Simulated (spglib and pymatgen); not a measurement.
Space group C2/c (No. 15); a = 14.167 Å, b = 8.153 Å, c = 9.187 Å, α = γ = 90.00°, β = 98.06°

| atom | site | symmetry | x | y | z |
|---|---|---|---|---|---|
| Rb | 8f | 1 | 0.3182 | 0.0860 | 0.3411 |
| Mo | 8f | 1 | 0.1078 | 0.0728 | 0.0218 |
| Mo | 4e | 2 | 0.0000 | 0.2899 | 0.2500 |
| O | 8f | 1 | 0.1194 | 0.2273 | 0.1806 |
| O | 8f | 1 | 0.0250 | 0.0817 | 0.4076 |
| O | 8f | 1 | 0.3594 | 0.3103 | 0.1171 |
| O | 8f | 1 | 0.2009 | 0.0579 | 0.5809 |
| O | 8f | 1 | 0.0517 | 0.4206 | 0.3832 |

Question: With the formal charges Rb +1, Mo +6, O -2, give the electrostatic site potentials and the Ewald energy per formula unit.

Answer: Ewald energy -808.40 eV per Rb2Mo3O10 (-77999 kJ/mol). Potentials: Rb (8f) -14.22 V, Mo (8f) -55.53 V, Mo (4e) -57.47 V, O (8f at 0.119, 0.227, 0.181) 31.17 V, O (8f at 0.025, 0.082, 0.408) 38.13 V, O (8f at 0.359, 0.310, 0.117) 25.93 V, O (8f at 0.201, 0.058, 0.581) 24.95 V, O (8f at 0.052, 0.421, 0.383) 24.11 V (zero of potential: the cell average). This is the point-charge term alone, without repulsion, polarisation or covalency.

The structure is the DFT-relaxed one (GGA, GGA+U or r2SCAN) of Materials Project entry mp-541075. (spglib and pymatgen; tolerance 0.01 Å.)
